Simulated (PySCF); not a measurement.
Gas-phase reaction: 2 C₃H₄ (cyclic) + HCOOH → 2 CH₂CO (ketene) + C₃H₆ (propylene)

Energies from PySCF, thermal terms from the rigid-rotor harmonic-oscillator model, ideal gas at 1 bar. The comparison is the NASA 1993 polynomial table, which mixes measured and estimated data. † marks an energy on the PBE0/def2-TZVP geometry and frequencies; other levels use their own. MP2 freezes the core. 6-31G* has spherical d functions here. All species are closed-shell singlets. B3LYP is the form with VWN-RPA correlation. MP2 isn't extrapolated to the basis-set limit. The table's entry may be an old estimate for C₃H₄ (cyclic), CH₂CO (ketene) (not checked at source).

| level | ΔH°(298 K), kJ |
|---|---|
| table | -251.3 |
| B3LYP/6-31G* | ? |
| MP2/def2-SVP† | -253.7 |
| PBE/def2-TZVP† | ? |
| PBE0/def2-TZVP | -265.8 |
| ωB97M-V/def2-TZVP† | ? |

Problem. Complete the blanks.

Solution. 
- B3LYP/6-31G*, ΔH°(298 K), kJ: -295.1
- PBE/def2-TZVP†, ΔH°(298 K), kJ: -279.1
- ωB97M-V/def2-TZVP†, ΔH°(298 K), kJ: -273.6
